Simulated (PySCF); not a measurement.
CH4GeO2, SMILES O=[CH][GeH2][OH]. Atoms are numbered in the order given.

```xyz
8

O      2.3817     0.2443    -0.3556
C      1.4422    -0.4653    -0.0993
Ge    -0.4145     0.3024     0.0591
O     -1.6163    -1.0161     0.2390
H      1.5772    -1.5721     0.0703
H     -0.5187     1.1175     1.3582
H     -0.7049     1.1644    -1.1904
H     -1.8677    -1.4222    -0.6005
```

Geometry optimised at B3LYP-D3(BJ)/def2-SVP. The structure was generated by enumeration, and PubChem lists no compound with its InChIKey, so it may never have been made. The values are those of a single conformer.

Two levels are set side by side: PBE/pcSseg-1 (PySCF) and HF/pcSseg-1 (PySCF). GIAO shifts against GeH4 (⁷³Ge), H2O (¹⁷O), TMS (¹H), TMS (¹³C) at the same level; non-relativistic, no solvent, atoms listed together averaged. Differences are taken from unrounded values.

```
quantity                PBE
--------------------  -----
δ(¹⁷O) of O1 (ppm)    909.1
δ(¹³C) of C2 (ppm)    247.2
δ(⁷³Ge) of Ge3 (ppm)  238.8
δ(¹⁷O) of O4 (ppm)     13.3
δ(¹H) of H5 (ppm)     12.79
δ(¹H) of H8 (ppm)      0.85
```

Q: These are the PBE values. What does HF give? (The exact figures need the calculation; the answer reports its results.)

A: 
```
quantity                 HF  PBE minus HF
--------------------  -----  ------------
δ(¹⁷O) of O1 (ppm)    958.7         -49.7
δ(¹³C) of C2 (ppm)    239.7           7.4
δ(⁷³Ge) of Ge3 (ppm)  170.8          68.0
δ(¹⁷O) of O4 (ppm)    -20.7          34.0
δ(¹H) of H5 (ppm)     11.85          0.95
δ(¹H) of H8 (ppm)      1.26         -0.41
```

Rough cost on one machine, each run with all the roots and properties that it gave: HF against PBE within a factor of 2.
